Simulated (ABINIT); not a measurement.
A self-consistent single point of CdS (R3m, 2 atoms in the cell) with ABINIT.

Method: PBE, PAW (JTH v2.0 PBE PAW) (plane waves; ABINIT).

```
CELL_PARAMETERS angstrom
      0.00000     2.89545     2.89545
      2.89545     0.00000     2.89545
      2.89545     2.89545     0.00000
ATOMIC_POSITIONS crystal
  Cd 0.00498 0.00498 0.00498
  S  0.25000 0.25000 0.25000
```

Reference input (self-consistent single point, DFT, PBE, plane waves, PAW (JTH v2.0 PBE PAW)): pseudos = [Cd.GGA_PBE-JTH.xml, S.GGA_PBE-JTH.xml]; ecut = 571 eV; pawecutdg = 1143 eV; pawxcdev = 0; occopt = 3; tsmear = 0.02 eV; ngkpt = 4 4 4; nshiftk = 1; shiftk = 0 0 0; potentials = JTH v2.0 PBE PAW; nband = 14; kptopt = 1. This run's input differs from it in these lines:

```diff
@@ -23,3 +23,3 @@
 kptopt 1
-ngkpt 4 4 4
+ngkpt 6 6 6
 nshiftk 1
```

Log, with long lists cut:

```
--- !BeginCycle
solver: {iscf: 17, nstep: 80, nline: 4, wfoptalg: 10, }
tolerances: {tolvrs: 1.00E-11, }
...

     iter   Etot(hartree)      deltaE(h)  residm     nres2
 ETOT  1  -57.866708528306    -5.787E+01 1.086E-01 5.394E+00
 ETOT  2  -57.920679588432    -5.397E-02 6.053E-02 6.358E-01
 ETOT  3  -57.919461436905     1.218E-03 9.449E-02 2.902E-01
 ETOT  4  -57.919920681676    -4.592E-04 3.022E-01 1.342E-01
 ETOT  5  -57.921555370712    -1.635E-03 2.543E-02 6.386E-03
   [... 8 lines left out ...]
 ETOT 14  -57.921584975988    -3.889E-10 3.075E-02 2.690E-10
 ETOT 15  -57.921584976114    -1.255E-10 1.048E-02 4.124E-11
 ETOT 16  -57.921584976155    -4.145E-11 1.880E-02 1.424E-11
 ETOT 17  -57.921584976169    -1.423E-11 6.175E-03 8.547E-12
 At SCF step   17       nres2   =  8.55E-12 < tolvrs=  1.00E-11 =>converged.

 Cartesian components of stress tensor (hartree/bohr^3)
  sigma(1 1)= -1.51880044E-04  sigma(3 2)= -2.75465265E-05
  sigma(2 2)= -1.51880044E-04  sigma(3 1)= -2.75465265E-05
  sigma(3 3)= -1.51880044E-04  sigma(2 1)= -2.75465265E-05

 ----iterations are completed or convergence reached----

 reduced coordinates (array xred) for    2 atoms
       0.004985000022      0.004985000022      0.004985000022
       0.250000001087      0.250000001087      0.250000001087
 cartesian forces (eV/Angstrom) at end:
    1     -0.17814014551354    -0.17814014551354    -0.17814014551354
    2      0.17814014551354     0.17814014551354     0.17814014551354
 frms,max,avg= 1.7814015E-01 1.7814015E-01  -5.726E-06 -5.726E-06 -5.726E-06 e/A
   [... lines left out ...]
 Fermi (or HOMO) energy (hartree) =   0.15991   Average Vxc (hartree)=  -0.33184
 Fermi (or HOMO) energy (eV) =   4.35144   Average Vxc (eV)=  -9.02974
   [... lines left out ...]
'-kT*entropy'       : -2.95663149583389E-15
total_energy        : -5.79215853133971E+01
total_energy_eV     : -1.57612649174259E+03
...

-Cartesian components of stress tensor (GPa)         [Pressure=  4.4685E+00 GPa]
- sigma(1 1)= -4.46846440E+00  sigma(3 2)= -8.10446653E-01
- sigma(2 2)= -4.46846440E+00  sigma(3 1)= -8.10446653E-01
- sigma(3 3)= -4.46846440E+00  sigma(2 1)= -8.10446653E-01

 Calculation completed.
```

The run converged in 17 iterations. Against the reference run the free energy goes down by 16.1 meV/atom, the pressure goes from 4.63 to 4.47 GPa, the largest force stays at 0.309 eV/Å and the gap on the mesh goes from 1.155 to 1.165 eV.

The starting cell has typed, rounded lattice constants, without a prior relaxation at this level. Its lattice was rescaled by up to half a per cent. One atom was moved a little off its site on purpose. With a pressure of about 4 GPa the cell is away from its equilibrium volume at this level.

Cost on one core of a shared machine: roughly 50 s.
